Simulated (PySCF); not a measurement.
Gas-phase reaction: 4 SnBr2 + 4 HBr → 3 SnBr4 + SnH4

Method: PySCF energies (xtb for GFN2) plus ideal-gas RRHO corrections (1 bar). † marks an energy on the PBE0/def2-TZVP geometry and frequencies; other levels use their own. CCSD(T) freezes the core. All species are closed-shell singlets. Sn: scalar-relativistic def2 core potential, no spin-orbit coupling. Br: all electrons, no relativistic terms. CCSD(T) isn't extrapolated to the basis-set limit. The harmonic model lacks anharmonicity and excited electronic states, which grow with temperature; levels with a mode under 35 cm⁻¹ are left out. Soft modes under 120 cm⁻¹ make the harmonic entropy rough for SnBr2, SnBr4.

ΔH° and ΔS° at 298 K: BLYP/def2-TZVP† 30 kJ, -638 J/K; CCSD(T)/def2-SVP† -193 kJ, -638 J/K; GFN2-xTB 323 kJ, -582 J/K; HF/def2-TZVP† -182 kJ, -638 J/K; M06-2X/def2-TZVP† -235 kJ, -638 J/K; PBE/def2-SVP -95 kJ, -630 J/K.

With the heat capacities included, give log10 K (1 bar) at 800, 1200, 1400, 1600, 2500 K from BLYP/def2-TZVP†, CCSD(T)/def2-SVP†, GFN2-xTB, HF/def2-TZVP†, M06-2X/def2-TZVP†, PBE/def2-SVP.


```csv
T (K),BLYP/def2-TZVP†,CCSD(T)/def2-SVP†,GFN2-xTB,HF/def2-TZVP†,M06-2X/def2-TZVP†,PBE/def2-SVP
800,-34.7,-20.1,-50.8,-20.8,-17.4,-26.1
1200,-33.4,-23.7,-43.2,-24.2,-21.9,-27.5
1400,-33.0,-24.6,-40.9,-25.0,-23.1,-27.8
1600,-32.6,-25.3,-39.1,-25.6,-23.9,-28.0
2500,-31.2,-26.6,-34.4,-26.8,-25.7,-28.1
```
